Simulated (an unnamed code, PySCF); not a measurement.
Molecule: NaH, net charge 0, singlet state. 
Coordinates optimised at B3LYP-D3(BJ)/def2-TZVP (unnamed code):
SMILES: [NaH]
```xyz
2

Na     0.0000     0.0000    -0.1568
H      0.0000     0.0000     1.7252
```
Charge 0, spin multiplicity 1.

Total electronic energies in hartree. Correlated levels leave the core frozen unless marked. Spin-orbit coupling is left out. No relativistic terms. Basis-set limits of correlation are two-point, X^-3; Hartree-Fock from the larger set. The bracket is a focal-point correction in the basis named.

```csv
level,program,energy (Eh)
HF/def2-TZVPD,PySCF,-162.38552
HF/def2-TZVPPD,unnamed code,-162.38583
BLYP-D3(BJ)/def2-TZVPD,unnamed code + dftd3,-162.84952
BLYP-D4/def2-TZVPD,unnamed code + dftd4,-162.85032
revPBE-D4/def2-TZVPD,unnamed code + dftd4,-162.81072
BP86/def2-TZVPD,PySCF,-162.85677
TPSS-D3(BJ)/def2-TZVPD,PySCF + dftd3,-162.86429
r2SCAN-D4/def2-TZVPD,unnamed code + dftd4,-162.81357
B3LYP/def2-TZVPD,unnamed code,-162.86616
PBE0/6-31G*,unnamed code,-162.72836
PBE0-D3(BJ)/def2-TZVPD,unnamed code + dftd3,-162.74185
BHLYP-D4/def2-TZVPD,unnamed code + dftd4,-162.83674
r2SCANh-D4/def2-TZVPD,unnamed code + dftd4,-162.81025
MN15/def2-TZVPD,PySCF,-162.76141
wB97M-V/def2-TZVPD,unnamed code,-162.82682
MP2/6-31G*,unnamed code,-162.38785
MP2/def2-TZVPPD,unnamed code,-162.41295
"CCSD/CBS(def2-TZVPPD,def2-QZVPPD)",unnamed code,-162.4310
CCSD(T)/6-31G,unnamed code,-162.39262
CCSD(T)/def2-SVPD,unnamed code,-162.35890
CCSD(T)/def2-TZVPPD,unnamed code,-162.42220
"RI-MP2/CBS(def2-TZVPPD,def2-QZVPPD)+[CCSD(T)-MP2]/def2-SVPD",unnamed code,-162.4324
"CCSD(T)/CBS(def2-TZVPPD,def2-QZVPPD)",unnamed code,-162.4310
```

Totals of different functionals don't rank their quality; only differences between species are comparable.
